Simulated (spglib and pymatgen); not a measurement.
Space group P-3m1 (No. 164); a = 3.906 Å, b = 3.906 Å, c = 6.610 Å, α = 90.00°, β = 90.00°, γ = 120.00°

| atom | site | symmetry | x | y | z |
|---|---|---|---|---|---|
| Sc | 1a | -3m. | 0.0000 | 0.0000 | 0.0000 |
| Ag | 1b | -3m. | 0.0000 | 0.0000 | 0.5000 |
| Se | 2d | 3m. | 0.3333 | 0.6667 | 0.2321 |

Question: Do the factor-group analysis of the Γ-point phonons.

Answer: Point group -3m, 4 atoms in the primitive cell, 12 modes. Γ = A1g + Eg + 3A2u + 3Eu. Acoustic: A2u + Eu. IR active: 2A2u + 2Eu. Raman active: A1g + Eg. Silent: none. (Labels as in phonopy's character tables, standard setting.)

Coordinates from mp-12908 of the Materials Project (computed, not measured). By spglib and pymatgen, symprec 0.01 Å.
